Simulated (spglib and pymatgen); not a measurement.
Space group P-3m1 (No. 164); a = b = 3.7785 Å, c = 6.7278 Å, α = β = 90.00°, γ = 120.00°

```
atom  site  symmetry       x       y       z
----  ----  --------  ------  ------  ------
Er      2d       3m.  0.3333  0.6667  0.2919
Se      1a      -3m.  0.0000  0.0000  0.0000
O       2d       3m.  0.6667  0.3333  0.3747
```

All O atoms are moved by 0.15 Å along [111], the rest is kept.

What space group results, and how do the sites split?

Triclinic, point group 1 (order 1, from 12), Pearson symbol aP5. Sites in one of the equivalent settings:

Space group P1 (No. 1); a = 3.7785 Å, b = 3.7785 Å, c = 6.7278 Å, α = 90.00°, β = 90.00°, γ = 120.00°

| atom | site | symmetry | x | y | z |
|---|---|---|---|---|---|
| Er | 1a | 1 | 0.6667 | 0.3333 | 0.7081 |
| Er | 1a | 1 | 0.3333 | 0.6667 | 0.2919 |
| Se | 1a | 1 | 0.0000 | 0.0000 | 0.0000 |
| O | 1a | 1 | 0.6861 | 0.3528 | 0.3942 |
| O | 1a | 1 | 0.3528 | 0.6861 | 0.6447 |

Structure: Materials Project mp-13975, relaxed with DFT. (spglib and pymatgen; tolerance 0.01 Å.)
